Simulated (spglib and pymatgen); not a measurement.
CsTb(MoO$_{4}$)$_{2}$: orthorhombic, a = 5.1165 Å, b = 9.7243 Å, c = 8.4147 Å, α = 90.00°, β = 90.00°, γ = 90.00°.

**Question.** Compute d for (3 1 -1) and (-2 2 1) and their interplanar angle.

**Answer.** d(3 1 -1) = 1.647 Å, d(-2 2 1) = 2.186 Å, angle between normals 143.1°; both lie in the zone [3 -1 8].

**Question.** Compute d for (-2 3 0) and (0 1 -1) and their interplanar angle.

**Answer.** d(-2 3 0) = 2.008 Å, d(0 1 -1) = 6.363 Å, angle between normals 66.1°; both lie in the zone [-3 -2 -2].

**Question.** Compute d for (2 1 -1) and (121) and their interplanar angle.

**Answer.** d(2 1 -1) = 2.374 Å, d(121) = 3.251 Å, angle between normals 49.9°; both lie in the zone [1 -1 1].

Structure: Materials Project mp-1213293, relaxed with DFT. By spglib and pymatgen, symprec 0.01 Å.
